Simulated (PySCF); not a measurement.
Gas-phase reaction: 3 SiH₂F₂ → 2 SiHF + 2 H₂ + SiF₄

Computed with PySCF and rigid-rotor harmonic-oscillator thermochemistry at 1 bar. † marks an energy on the PBE0/def2-TZVP geometry and frequencies; other levels use their own. MP2 and CCSD(T) freeze the core. 6-31G* has spherical d functions here. All species are closed-shell singlets. B3LYP is the form with VWN-RPA correlation. SiHF: computed as isolated molecules; such fragments, hydroxides, amides, oligomers or adducts are transient or little studied in the gas. MP2 isn't extrapolated to the basis-set limit; its ΔH°(298 K) is 429.0 kJ in def2-SVP and 431.5 kJ in def2-TZVPP. CCSD(T) isn't extrapolated to the basis-set limit; its ΔH°(298 K) is 398.7 kJ in def2-SVP and 401.9 kJ in def2-TZVPP. The harmonic model lacks anharmonicity and excited electronic states, which grow with temperature; levels with a mode under 35 cm⁻¹ are left out.

```csv
level,"ΔE electronic, kJ","ΔH°(298 K), kJ","ΔS°(298 K), J/K","ΔG°(1800 K), kJ"
B3LYP/6-31G*,421,385,236,-65
CCSD(T)/def2-TZVPP†,435,402,235,-44
M06-2X/def2-TZVP†,434,400,235,-46
MP2/def2-SVP†,462,429,235,-17
MP2/def2-TZVPP†,465,432,235,-14
PBE0/def2-SVP†,464,431,235,-15
PBE0/def2-TZVP,456,422,235,-23
r2SCAN/def2-TZVP†,467,433,235,-13
LDA/def2-TZVP†,474,440,235,-6
ωB97X-V/def2-TZVP†,465,432,235,-14
```
ΔH° is lowest at B3LYP/6-31G* and highest at LDA/def2-TZVP†. No reference value is set beside these.
